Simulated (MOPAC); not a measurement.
Input for MOPAC: PM3 on C2H6O (SMILES CCO).

```
PM3 1SCF PRECISE CHARGE=0 THREADS=1
C2H6O

C      0.42236068 1    -1.21700475 1     3.57296299 1
C      0.90642626 1     0.15318976 1     3.13331288 1
O     -0.14359920 1     0.97347904 1     2.62340476 1
H      1.26000961 1    -1.82986960 1     3.91369495 1
H     -0.07654530 1    -1.73167019 1     2.75111145 1
H     -0.28500154 1    -1.13322780 1     4.40296488 1
H      1.41843862 1     0.66189052 1     3.95932507 1
H      1.62125843 1     0.06197307 1     2.31428107 1
H     -0.85017162 1     1.00756986 1     3.27760182 1
```

Program output:

```
*******************************************************************************
 **                                                                           **
 **                              MOPAC v23.2.5                                **
 **                                                                           **
 *******************************************************************************
 ** MOPAC's Digital Object Identifier: https://doi.org/10.5281/zenodo.6511958 **
 **                                                                           **
 ** Please cite the open-source release paper for use of this MOPAC version:  **
 ** J. E. Moussa and J. J. P. Stewart (2026)                                  **
 ** MOPAC: An open-source semiempirical molecular orbital program             **
 ** J. Open Source Softw., 11(119), 8025, https://doi.org/10.21105/joss.08025 **
 *******************************************************************************

                              PM3 CALCULATION RESULTS

 *******************************************************************************
 *  PM3        - The PM3 Hamiltonian to be used
 *
 *
 *
 *                 CHARGE ON SYSTEM = 0
 *
 *
 *
 *  PRECISE    - TIGHTER CRITERIA TO BE USED
 *  1SCF       - DO 1 SCF AND THEN STOP
 *  THREADS=1  - MULTI-THREADING NOT USED
 *  T=         - A TIME OF 172800.0 SECONDS REQUESTED
 *  DUMP=N     - RESTART FILE WRITTEN EVERY 7200.0 SECONDS REQUESTED
 *******************************************************************************
PM3 1SCF PRECISE CHARGE=0 THREADS=1
 C2H6O

   ATOM   CHEMICAL          X               Y               Z
  NUMBER   SYMBOL      (ANGSTROMS)     (ANGSTROMS)     (ANGSTROMS)

     1       C          0.42236068  *  -1.21700475  *   3.57296299  *
     2       C          0.90642626  *   0.15318976  *   3.13331288  *
     3       O         -0.14359920  *   0.97347904  *   2.62340476  *
     4       H          1.26000961  *  -1.82986960  *   3.91369495  *
     5       H         -0.07654530  *  -1.73167019  *   2.75111145  *
     6       H         -0.28500154  *  -1.13322780  *   4.40296488  *
     7       H          1.41843862  *   0.66189052  *   3.95932507  *
     8       H          1.62125843  *   0.06197307  *   2.31428107  *
     9       H         -0.85017162  *   1.00756986  *   3.27760182  *



          CARTESIAN COORDINATES

    NO.       ATOM           X           Y           Z

     1         C          0.4224     -1.2170      3.5730
     2         C          0.9064      0.1532      3.1333
     3         O         -0.1436      0.9735      2.6234
     4         H          1.2600     -1.8299      3.9137
     5         H         -0.0765     -1.7317      2.7511
     6         H         -0.2850     -1.1332      4.4030
     7         H          1.4184      0.6619      3.9593
     8         H          1.6213      0.0620      2.3143
     9         H         -0.8502      1.0076      3.2776

  H: (PM3): J. J. P. STEWART, J. COMP. CHEM. 10, 209 (1989).
  C: (PM3): J. J. P. STEWART, J. COMP. CHEM. 10, 209 (1989).
  O: (PM3): J. J. P. STEWART, J. COMP. CHEM. 10, 209 (1989).

           Empirical Formula: C2 H6 O  =     9 atoms



      MOLECULAR POINT GROUP   :   C1


      RHF CALCULATION, NO. OF DOUBLY OCCUPIED LEVELS = 10


 -------------------------------------------------------------------------------
 PM3 1SCF PRECISE CHARGE=0 THREADS=1
 C2H6O



     1SCF WAS SPECIFIED, SO BFGS WAS NOT USED
     SCF FIELD WAS ACHIEVED


                              PM3 CALCULATION
                                                       MOPAC v23.2.5 Linux




          FINAL HEAT OF FORMATION =        -57.96305 KCAL/MOL =    -242.51742 KJ/MOL


          COSMO AREA              =         87.17 SQUARE ANGSTROMS
          COSMO VOLUME            =         69.00 CUBIC ANGSTROMS

          IONIZATION POTENTIAL    =         11.159538 EV
          HOMO LUMO ENERGIES (EV) =        -11.160  3.319
          NO. OF FILLED LEVELS    =         10
          MOLECULAR WEIGHT        =         46.0688         POINT GROUP:  C1

          MOLECULAR DIMENSIONS (Angstroms)

            Atom       Atom       Distance
            H     9    H     4     3.59285
            H     6    H     8     3.06386
            H     5    H     7     2.79413


          SCF CALCULATIONS        =          1





   ATOM   CHEMICAL          X               Y               Z
  NUMBER   SYMBOL      (ANGSTROMS)     (ANGSTROMS)     (ANGSTROMS)

     1       C          0.42236068  *  -1.21700475  *   3.57296299  *
     2       C          0.90642626  *   0.15318976  *   3.13331288  *
     3       O         -0.14359920  *   0.97347904  *   2.62340476  *
     4       H          1.26000961  *  -1.82986960  *   3.91369495  *
     5       H         -0.07654530  *  -1.73167019  *   2.75111145  *
     6       H         -0.28500154  *  -1.13322780  *   4.40296488  *
     7       H          1.41843862  *   0.66189052  *   3.95932507  *
     8       H          1.62125843  *   0.06197307  *   2.31428107  *
     9       H         -0.85017162  *   1.00756986  *   3.27760182  *

                             CARTESIAN COORDINATES

   1    C        0.422360680    -1.217004750     3.572962990
   2    C        0.906426260     0.153189760     3.133312880
   3    O       -0.143599200     0.973479040     2.623404760
   4    H        1.260009610    -1.829869600     3.913694950
   5    H       -0.076545300    -1.731670190     2.751111450
   6    H       -0.285001540    -1.133227800     4.402964880
   7    H        1.418438620     0.661890520     3.959325070
   8    H        1.621258430     0.061973070     2.314281070
   9    H       -0.850171620     1.007569860     3.277601820


           Empirical Formula: C2 H6 O  =     9 atoms



      MOLECULAR POINT GROUP   :   C1


                  EIGENVALUES
 -38.41096 -31.12214 -22.77629 -17.51747 -16.16112 -15.51142 -13.74503 -13.15329
 -12.21683 -11.15954   3.31920   3.63511   3.76815   3.98193   4.28888   4.62612
   4.71337   5.61411


              NET ATOMIC CHARGES AND DIPOLE CONTRIBUTIONS

  ATOM NO.   TYPE          CHARGE      No. of ELECS.   s-Pop       p-Pop
    1          C          -0.152468        4.1525     1.14567     3.00680
    2          C           0.069202        3.9308     1.14844     2.78236
    3          O          -0.316381        6.3164     1.81800     4.49838
    4          H           0.048721        0.9513     0.95128
    5          H           0.051733        0.9483     0.94827
    6          H           0.037846        0.9622     0.96215
    7          H           0.024423        0.9756     0.97558
    8          H           0.052883        0.9471     0.94712
    9          H           0.184042        0.8160     0.81596
 DIPOLE           X         Y         Z       TOTAL
 POINT-CHG.     0.261    -0.618     0.788     1.034
 HYBRID        -0.245    -0.218     0.578     0.664
 SUM            0.016    -0.835     1.366     1.601


          ATOMIC ORBITAL ELECTRON POPULATIONS

     Atom    s        px        py        pz
    1  C   1.14567   1.01263   0.98330   1.01087
    2  C   1.14844   0.90518   0.89906   0.97811
    3  O   1.81800   1.31302   1.71022   1.47514
    4  H   0.95128
    5  H   0.94827
    6  H   0.96215
    7  H   0.97558
    8  H   0.94712
    9  H   0.81596

 **********************
 *                    *
 * JOB ENDED NORMALLY *
 *                    *
 **********************




 == MOPAC DONE ==
```

The run finished.

Cost: around 0.020 core-seconds (rough).
